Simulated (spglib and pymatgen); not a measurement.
## CaFe(SiO$_{3}$)$_{2}$ structure problem

```
CELL_PARAMETERS angstrom
      4.98759    -4.57723     0.00000
      4.98759     4.57723     0.00000
     -1.41465     0.00000     5.14335
ATOMIC_POSITIONS crystal
  Ca 0.70156 0.29844 0.75000
  Ca 0.29844 0.70156 0.25000
  Fe 0.09184 0.90816 0.75000
  Fe 0.90816 0.09184 0.25000
  Si 0.80435 0.61984 0.26309
  Si 0.19565 0.38016 0.73691
  Si 0.38016 0.19565 0.23691
  Si 0.61984 0.80435 0.76309
  O  0.02785 0.21056 0.65391
  O  0.97215 0.78944 0.34609
  O  0.78944 0.97215 0.84609
  O  0.21056 0.02785 0.15391
  O  0.60998 0.11947 0.32480
  O  0.39002 0.88053 0.67521
  O  0.88053 0.39002 0.17520
  O  0.11947 0.60998 0.82479
  O  0.66732 0.63409 0.49857
  O  0.33268 0.36592 0.50143
  O  0.36592 0.33268 0.00143
  O  0.63409 0.66732 0.99857
```

Compute the reciprocal basis b1, b2, b3 (a_i·b_j = 2π δ_ij).

rows in 1/Å:
```
 0.6299  -0.6864   0.1732
 0.6299   0.6864   0.1732
 0.0000   0.0000   1.2216
```

Zone volume 1.056 Å⁻³.

How many irreducible k-points remain of a Γ-centred 8×8×10 mesh, with time reversal?

186 of 640.

Coordinates from mp-18890 of the Materials Project (computed, not measured). (spglib and pymatgen; tolerance 0.01 Å.)
